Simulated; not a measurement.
The gradient vanishes at this geometry of [Zr(OH)4]+ (point group D2d).

```xyz
9

Zr     0.0002     0.0002     0.0004
O      1.5992    -0.5023    -0.9930
H      2.3799    -0.6811    -1.5442
O      0.5712     0.4085     1.8181
H      0.7999     0.5407     2.7537
O     -0.9235     1.5817    -0.6670
H     -1.3089     2.3751    -1.0761
O     -1.2500    -1.4866    -0.1581
H     -1.8683    -2.2365    -0.1335
```
Charge +1, spin multiplicity 2.

Problem. Minimum or saddle, according to PBE/def2-TZVP with def2 ECPs, unrestricted as run?

Solution. Minimum. Vibrational wavenumbers (cm⁻¹): 82, 82, 127, 128, 136, 149 (the lowest ones). At this point <S²> = 0.76. Spin–orbit coupling is left out, which matters for heavy atoms. The multiplicity was held at 2; other spin states were not compared, and one may lie lower.
